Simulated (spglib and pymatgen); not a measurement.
Space group Pm-3n (No. 223); a = b = c = 4.8532 Å, α = β = γ = 90.00°

```tsv
atom	site	symmetry	x	y	z
V	6c	-4m.2	0.0000	0.5000	0.2500
Au	2a	m-3.	0.0000	0.0000	0.0000
```

Q: Do the factor-group analysis of the Γ-point phonons.

A: Point group m-3m, 8 atoms in the primitive cell, 24 modes. Γ = A2g + Eg + T1g + T2g + 3T1u + 2T2u. Acoustic: T1u. IR active: 2T1u. Raman active: Eg + T2g. Silent: A2g + T1g + 2T2u. (Labels as in phonopy's character tables, standard setting.)

The structure is the DFT-relaxed one (GGA, GGA+U or r2SCAN) of Materials Project entry mp-839. By spglib and pymatgen, symprec 0.01 Å.
